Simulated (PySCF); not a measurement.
Gas-phase reaction: SiCl2F2 + 2 Cl + O → SiOCl2 + 2 ClF

Method: PySCF energies plus ideal-gas RRHO corrections (1 bar). † marks an energy on the PBE0/def2-TZVP geometry and frequencies; other levels use their own. 6-31G* has spherical d functions here. Open shells (unrestricted): Cl (multiplicity 2, electronic degeneracy 6), O (multiplicity 3, electronic degeneracy 9); the rest are closed-shell singlets. Spin-orbit splitting is ignored; it lowers the true energy and changes the entropy of Cl, O. SiOCl2: computed as isolated molecules; such fragments, hydroxides, amides, oligomers or adducts are transient or little studied in the gas. The harmonic model lacks anharmonicity and excited electronic states, which grow with temperature; levels with a mode under 35 cm⁻¹ are left out.

ΔH° and ΔS° at 298 K: HF/6-31G* 551 kJ, -84 J/K; HF/def2-TZVP† 510 kJ, -84 J/K; M06-2X/def2-TZVP† 79 kJ, -84 J/K; PBE0/def2-TZVP 64 kJ, -84 J/K; LDA/def2-TZVP† -166 kJ, -84 J/K.

### Question
With the heat capacities included, give log10 K (1 bar) at 600, 800, 1200, 1400, 2000 K from HF/6-31G*, HF/def2-TZVP†, M06-2X/def2-TZVP†, PBE0/def2-TZVP, LDA/def2-TZVP†.

### Answer
```
T (K)  HF/6-31G*  HF/def2-TZVP†  M06-2X/def2-TZVP†  PBE0/def2-TZVP  LDA/def2-TZVP†
-----  ---------  -------------  -----------------  --------------  --------------
600        -52.5          -49.0              -11.5           -10.1             9.9
800        -40.7          -38.0               -9.9            -8.9             6.1
1200       -28.9          -27.1               -8.4            -7.7             2.3
1400       -25.6          -24.0               -8.0            -7.4             1.2
2000       -19.6          -18.5               -7.3            -6.9            -0.9
```
